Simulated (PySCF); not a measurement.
Gas-phase reaction: 2 BH3 + BO + 2 F2 = 3 BH2F + FO

Computed with PySCF (xtb for GFN2) and rigid-rotor harmonic-oscillator thermochemistry at 1 bar. † marks an energy on the PBE0/def2-TZVP geometry and frequencies; other levels use their own. Open shells (unrestricted): BO (multiplicity 2), FO (multiplicity 2); the rest are closed-shell singlets. GFN2 has no spin-polarisation term. Spin-orbit splitting is ignored; it lowers the true energy and changes the entropy of FO. B3LYP is the form with VWN-RPA correlation. BH2F: computed as isolated molecules; such fragments, hydroxides, amides, oligomers or adducts are transient or little studied in the gas.

```json
[
 {"level": "B3LYP/def2-TZVP†", "ΔH°(298 K), kJ": "-1043"},
 {"level": "GFN2-xTB", "ΔH°(298 K), kJ": "-709"},
 {"level": "M06-2X/def2-TZVP†", "ΔH°(298 K), kJ": "…"},
 {"level": "PBE/def2-SVP", "ΔH°(298 K), kJ": "…"},
 {"level": "PBE/def2-TZVP†", "ΔH°(298 K), kJ": "-1007"},
 {"level": "PBE0/def2-SVP†", "ΔH°(298 K), kJ": "…"},
 {"level": "ωB97M-V/def2-TZVP†", "ΔH°(298 K), kJ": "-1054"},
 {"level": "ωB97X-V/def2-TZVP†", "ΔH°(298 K), kJ": "…"}
]
```

Fill in the missing entries.


- M06-2X/def2-TZVP†, ΔH°(298 K), kJ: -1066
- PBE/def2-SVP, ΔH°(298 K), kJ: -1032
- PBE0/def2-SVP†, ΔH°(298 K), kJ: -1073
- ωB97X-V/def2-TZVP†, ΔH°(298 K), kJ: -1059
